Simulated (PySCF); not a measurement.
Gas-phase reaction: GaH₂Cl = GaCl + H₂

Method: PySCF energies plus ideal-gas RRHO corrections (1 bar). † marks an energy on the PBE0/def2-TZVP geometry and frequencies; other levels use their own. CCSD(T) freezes the core. 6-31G* has spherical d functions here. All species are closed-shell singlets. B3LYP is the form with VWN-RPA correlation. Ga: all electrons, no relativistic terms. GaH₂Cl: computed as isolated molecules; such fragments, hydroxides, amides, oligomers or adducts are transient or little studied in the gas. CCSD(T) isn't extrapolated to the basis-set limit; its ΔH°(298 K) is 15.4 kJ in def2-SVP and 13.0 kJ in def2-TZVPP. The harmonic model lacks anharmonicity and excited electronic states, which grow with temperature; levels with a mode under 35 cm⁻¹ are left out.

ΔH° and ΔS° at 298 K: B3LYP/6-31G* -27 kJ, 106 J/K; B3LYP/def2-TZVP† -18 kJ, 106 J/K; CCSD(T)/def2-TZVPP† 13 kJ, 106 J/K.

**Question.** With the heat capacities included, give log10 K (1 bar) at 500, 600, 800, 1600, 1800 K from B3LYP/6-31G*, B3LYP/def2-TZVP†, CCSD(T)/def2-TZVPP†.

**Answer.** 
```json
[
 {"T (K)": "500", "B3LYP/6-31G*": "8.4", "B3LYP/def2-TZVP†": "7.5", "CCSD(T)/def2-TZVPP†": "4.2"},
 {"T (K)": "600", "B3LYP/6-31G*": "8.0", "B3LYP/def2-TZVP†": "7.2", "CCSD(T)/def2-TZVPP†": "4.5"},
 {"T (K)": "800", "B3LYP/6-31G*": "7.4", "B3LYP/def2-TZVP†": "6.9", "CCSD(T)/def2-TZVPP†": "4.8"},
 {"T (K)": "1600", "B3LYP/6-31G*": "6.5", "B3LYP/def2-TZVP†": "6.3", "CCSD(T)/def2-TZVPP†": "5.2"},
 {"T (K)": "1800", "B3LYP/6-31G*": "6.4", "B3LYP/def2-TZVP†": "6.2", "CCSD(T)/def2-TZVPP†": "5.3"}
]
```
